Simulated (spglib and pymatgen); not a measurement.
Given:

```
CELL_PARAMETERS angstrom
      7.05220     0.00000     0.00000
     -0.32142     7.51037     0.00000
     -3.26420    -3.30802    10.35095
ATOMIC_POSITIONS crystal
  Nd 0.64430 0.12650 0.73030
  Nd 0.35570 0.87350 0.26970
  Nd 0.39520 0.64590 0.76890
  Nd 0.60480 0.35410 0.23110
  Mo 0.73450 0.81740 0.13410
  Mo 0.26550 0.18260 0.86590
  Mo 0.77560 0.59270 0.63060
  Mo 0.22440 0.40730 0.36940
  Br 0.25710 0.96880 0.51820
  Br 0.74290 0.03120 0.48180
  Br 0.19460 0.71230 0.98060
  Br 0.80540 0.28770 0.01940
  O  0.67540 0.73220 0.96340
  O  0.32460 0.26780 0.03660
  O  0.99790 0.86680 0.20660
  O  0.00210 0.13320 0.79340
  O  0.62380 0.65860 0.19960
  O  0.37620 0.34140 0.80040
  O  0.39190 0.98000 0.82050
  O  0.60810 0.02000 0.17950
  O  0.03980 0.63910 0.67720
  O  0.96020 0.36090 0.32280
  O  0.69750 0.42930 0.70300
  O  0.30250 0.57070 0.29700
  O  0.68130 0.51040 0.45870
  O  0.31870 0.48960 0.54130
  O  0.66150 0.79570 0.69720
  O  0.33850 0.20430 0.30280
```

### Question
Find the space group, the conventional cell and the occupied Wyckoff positions.

### Answer
Triclinic, point group -1, Pearson symbol aP28; the primitive cell holds 28 atoms. Sites, in one of the equivalent choices of origin:

Space group P-1 (No. 2); a = 7.0522 Å, b = 7.5172 Å, c = 11.3464 Å, α = 106.20°, β = 106.72°, γ = 92.45°

```tsv
atom	site	symmetry	x	y	z
Nd	2i	1	0.3557	0.8735	0.2697
Nd	2i	1	0.6048	0.3541	0.2311
Mo	2i	1	0.2655	0.1826	0.8659
Mo	2i	1	0.2244	0.4073	0.3694
Br	2i	1	0.7429	0.0312	0.4818
Br	2i	1	0.8054	0.2877	0.0194
O	2i	1	0.3246	0.2678	0.0366
O	2i	1	0.0021	0.1332	0.7934
O	2i	1	0.6238	0.6586	0.1996
O	2i	1	0.6081	0.0200	0.1795
O	2i	1	0.0398	0.6391	0.6772
O	2i	1	0.3025	0.5707	0.2970
O	2i	1	0.3187	0.4896	0.5413
O	2i	1	0.3385	0.2043	0.3028
```

Coordinates from mp-1193284 of the Materials Project (computed, not measured). Worked out with spglib and pymatgen to 0.01 Å.
